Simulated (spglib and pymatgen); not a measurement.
Space group Cm (No. 8); a = 13.0776 Å, b = 3.9485 Å, c = 11.9950 Å, α = γ = 90.00°, β = 104.99°

```
atom  site  symmetry       x       y       z
----  ----  --------  ------  ------  ------
Dy      2a         m  0.3069  0.0000  0.2040
Dy      2a         m  0.1935  0.5000  0.8014
Dy      2a         m  0.0003  0.0000  0.0060
Dy      2a         m  0.3860  0.5000  0.5672
Mn      2a         m  0.1158  0.0000  0.4229
Se      2a         m  0.2560  0.0000  0.6404
Se      2a         m  0.2321  0.5000  0.3524
Se      2a         m  0.1618  0.5000  0.0505
Se      2a         m  0.3399  0.0000  0.9485
Se      2a         m  0.4660  0.5000  0.2250
Se      2a         m  0.0363  0.0000  0.7850
Se      2a         m  0.0051  0.5000  0.4967
```

Treat the ions as point charges Dy +3, Mn +2, Se -2: what are the Madelung potentials and the lattice sum per formula unit?

Ewald energy -286.89 eV per Dy4MnSe7 (-27681 kJ/mol). Potentials: Dy (2a at 0.307, 0.000, 0.204) -24.28 V, Dy (2a at 0.193, 0.500, 0.801) -23.77 V, Dy (2a at 0.000, 0.000, 0.006) -23.96 V, Dy (2a at 0.386, 0.500, 0.567) -24.02 V, Mn (2a) -20.93 V, Se (2a at 0.256, 0.000, 0.640) 17.89 V, Se (2a at 0.232, 0.500, 0.352) 16.85 V, Se (2a at 0.162, 0.500, 0.050) 17.67 V, Se (2a at 0.340, 0.000, 0.949) 18.10 V, Se (2a at 0.466, 0.500, 0.225) 16.54 V, Se (2a at 0.036, 0.000, 0.785) 18.25 V, Se (2a at 0.005, 0.500, 0.497) 16.62 V (zero of potential: the cell average). This is the point-charge term alone, without repulsion, polarisation or covalency.

The structure is the DFT-relaxed one (GGA, GGA+U or r2SCAN) of Materials Project entry mp-1225351. By spglib and pymatgen, symprec 0.01 Å.
